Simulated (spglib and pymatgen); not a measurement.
**Er6CoBi2 in P-62m**

Space group P-62m (No. 189); a = b = 8.252 Å, c = 4.098 Å, α = β = 90.00°, γ = 120.00°

```
atom  site  symmetry       x       y       z
----  ----  --------  ------  ------  ------
Er      3g       m2m  0.7662  0.7662  0.5000
Er      3f       m2m  0.0000  0.6086  0.0000
Co      1a      -62m  0.0000  0.0000  0.0000
Bi      2d      -6..  0.3333  0.6667  0.5000
```

In the conventional cell, repeated periodically, the Er atom at (0.0000, 0.6086, 0.0000) of the first cell is replaced by Sc; no atom relaxes.

Which space group has the crystal after this change?

Orthorhombic, point group mm2 (order 4, from 12), Pearson symbol oS18. Geometry alone; nothing is said of energy. Sites in one of the equivalent settings:

Space group Amm2 (No. 38); a = 4.098 Å, b = 14.293 Å, c = 8.252 Å, α = β = γ = 90.00°

| atom | site | symmetry | x | y | z |
|---|---|---|---|---|---|
| Er | 4e | m.. | 0.5000 | 0.3831 | 0.3831 |
| Er | 2b | mm2 | 0.5000 | 0.5000 | 0.7338 |
| Er | 4d | m.. | 0.0000 | 0.1957 | 0.1957 |
| Sc | 2a | mm2 | 0.0000 | 0.0000 | 0.6086 |
| Co | 2a | mm2 | 0.0000 | 0.0000 | 0.0000 |
| Bi | 4e | m.. | 0.5000 | 0.1667 | 0.5000 |

Coordinates from mp-1206841 of the Materials Project (computed, not measured). Worked out with spglib and pymatgen to 0.01 Å.
